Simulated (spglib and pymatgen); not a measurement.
**KPPdS4 in P4₂/mnm**

Space group P4₂/mnm (No. 136); a = b = 8.7613 Å, c = 10.7404 Å, α = β = γ = 90.00°

```csv
atom,site,symmetry,x,y,z
K,4d,-4..,0.0000,0.5000,0.2500
P,4f,m.2m,0.2511,0.2511,0.0000
Pd,2a,m.mm,0.0000,0.0000,0.0000
Pd,2b,m.mm,0.0000,0.0000,0.5000
S,8j,..m,0.3575,0.3575,0.1464
S,8i,m..,0.0170,0.2676,0.0000
```

### Question
Expand the sites to the full conventional cell.

### Answer
28 atoms, in fractional coordinates:

```csv
atom,x,y,z
K,0.0000,0.5000,0.2500
K,0.0000,0.5000,0.7500
K,0.5000,0.0000,0.2500
K,0.5000,0.0000,0.7500
P,0.2489,0.7511,0.5000
P,0.2511,0.2511,0.0000
P,0.7489,0.7489,0.0000
P,0.7511,0.2489,0.5000
Pd,0.0000,0.0000,0.0000
Pd,0.5000,0.5000,0.5000
Pd,0.0000,0.0000,0.5000
Pd,0.5000,0.5000,0.0000
S,0.1425,0.8575,0.3536
S,0.1425,0.8575,0.6464
S,0.3575,0.3575,0.1464
S,0.3575,0.3575,0.8536
S,0.6425,0.6425,0.1464
S,0.6425,0.6425,0.8536
S,0.8575,0.1425,0.3536
S,0.8575,0.1425,0.6464
S,0.0170,0.2676,0.0000
S,0.2324,0.5170,0.5000
S,0.2676,0.0170,0.0000
S,0.4830,0.7676,0.5000
S,0.5170,0.2324,0.5000
S,0.7324,0.9830,0.0000
S,0.7676,0.4830,0.5000
S,0.9830,0.7324,0.0000
```

The structure is the DFT-relaxed one (GGA, GGA+U or r2SCAN) of Materials Project entry mp-866637. (spglib and pymatgen; tolerance 0.01 Å.)
